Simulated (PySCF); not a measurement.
Gas-phase reaction: 2 BClF + 4 F = 2 BF₃ + Cl₂

Computed with PySCF (xtb for GFN2) and rigid-rotor harmonic-oscillator thermochemistry at 1 bar. The comparison is the NASA 1993 polynomial table, which mixes measured and estimated data. After a fit of one offset per element over all species, the range-separated, M06-2X, PBE0/def2-QZVP and CCSD(T)/def2-TZVPP enthalpies, where run, lie to one side of the table for BClF (+50 kJ/mol): a fault of the table's entry, another state or a shared error of the levels is possible; this was not checked at source. † marks an energy on the PBE0/def2-TZVP geometry and frequencies; other levels use their own. MP2 and CCSD(T) freeze the core. Open shells (unrestricted): BClF (multiplicity 2), F (multiplicity 2, electronic degeneracy 6); the rest are closed-shell singlets. GFN2 has no spin-polarisation term. Spin-orbit splitting is ignored; it lowers the true energy and changes the entropy of F. For this reaction the table lies outside the span of B3LYP, CCSD(T), M06-2X, MP2, PBE0, r2SCAN, ωB97M-V, ωB97X-V in their largest bases here; which side is off was not settled. MP2 isn't extrapolated to the basis-set limit; its ΔH°(298 K) is -2036.4 kJ in def2-SVP and -2114.7 kJ in def2-TZVPP. CCSD(T) isn't extrapolated to the basis-set limit; its ΔH°(298 K) is -1944.2 kJ in def2-SVP and -2013.8 kJ in def2-TZVPP. The harmonic model lacks anharmonicity and excited electronic states, which grow with temperature; levels with a mode under 35 cm⁻¹ are left out. The table's entry may be an old estimate for BClF (not checked at source).

```json
[
 {"level": "table", "ΔH°(298 K), kJ": "-1961.3", "minus table": "-", "ΔG°(800 K), kJ": "-1606.7"},
 {"level": "BLYP/def2-TZVP†", "ΔH°(298 K), kJ": "-2041.0", "minus table": "-79.7", "ΔG°(800 K), kJ": "-1683.0"},
 {"level": "CCSD(T)/def2-SVP†", "ΔH°(298 K), kJ": "-1944.2", "minus table": "17.1", "ΔG°(800 K), kJ": "-1586.2"},
 {"level": "CCSD(T)/def2-TZVPP†", "ΔH°(298 K), kJ": "-2013.8", "minus table": "-52.5", "ΔG°(800 K), kJ": "-1655.9"},
 {"level": "GFN2-xTB", "ΔH°(298 K), kJ": "-1947.3", "minus table": "14.0", "ΔG°(800 K), kJ": "-1594.8"},
 {"level": "HF/def2-TZVP†", "ΔH°(298 K), kJ": "-1473.4", "minus table": "487.9", "ΔG°(800 K), kJ": "-1115.5"},
 {"level": "MP2/def2-SVP†", "ΔH°(298 K), kJ": "-2036.4", "minus table": "-75.1", "ΔG°(800 K), kJ": "-1678.4"},
 {"level": "MP2/def2-TZVPP†", "ΔH°(298 K), kJ": "-2114.7", "minus table": "-153.4", "ΔG°(800 K), kJ": "-1756.7"},
 {"level": "PBE/def2-TZVP†", "ΔH°(298 K), kJ": "-2075.2", "minus table": "-113.9", "ΔG°(800 K), kJ": "-1717.3"},
 {"level": "PBE0/def2-QZVP†", "ΔH°(298 K), kJ": "-2000.2", "minus table": "-38.9", "ΔG°(800 K), kJ": "-1642.3"},
 {"level": "PBE0/def2-SVP†", "ΔH°(298 K), kJ": "-2007.5", "minus table": "-46.2", "ΔG°(800 K), kJ": "-1649.6"}
]
```
